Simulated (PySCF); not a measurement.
Gas-phase reaction: SnH2 + 2 Cl2 ⇌ SnHCl3 + HCl

Method: PySCF energies (xtb for GFN2) plus ideal-gas RRHO corrections (1 bar). † marks an energy on the PBE0/def2-TZVP geometry and frequencies; other levels use their own. CCSD(T) freezes the core. All species are closed-shell singlets. Sn: scalar-relativistic def2 core potential, no spin-orbit coupling. SnH2, SnHCl3: computed as isolated molecules; such fragments, hydroxides, amides, oligomers or adducts are transient or little studied in the gas. CCSD(T) isn't extrapolated to the basis-set limit.

PBE0/def2-TZVP gives ΔH°(298 K) = -659 kJ.

Task: What do CCSD(T)/def2-TZVPP†, GFN2-xTB, PBE0/def2-QZVP† give?

Result: CCSD(T)/def2-TZVPP†: -676 kJ; GFN2-xTB: -378 kJ; PBE0/def2-QZVP†: -661 kJ. For scale, ΔH°(298 K) is -659 kJ at this level, -666 kJ at ωB97M-V/def2-TZVP†, and runs from -742 to -378 kJ over the 18 levels computed († marks an energy on the PBE0/def2-TZVP geometry).
